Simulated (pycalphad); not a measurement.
CALPHAD calculation (pycalphad, COST 507 light-alloy database (1999)), 1 atm. The database dates from 1999; later assessments differ in places, in temperatures and in the compounds included. Amounts are mole fractions of atoms.

Q: Give the equilibrium state of Al-13.5Zn-0.45Sn (at.%) at 347 °C.

A: FCC_A1, fraction 0.990, with 13.2 Zn, 0.02 Sn at.%; LIQUID, fraction 0.010, with 43.9 Zn, 43.7 Sn at.%.

Q: Give the equilibrium state of Al-13.5Zn-0.45Sn (at.%) at 107 °C.

A: FCC_A1, fraction 0.878, with 2.0 Zn, <0.01 Sn at.%; HCP_ZN, fraction 0.118, with 99.86 Zn, <0.01 Sn at.%; BCT_A5, fraction 0.005, with 0.33 Zn, 99.52 Sn at.%.

FCC_A1 is fcc; HCP_ZN is hcp (Zn); BCT_A5 is bct (Sn).
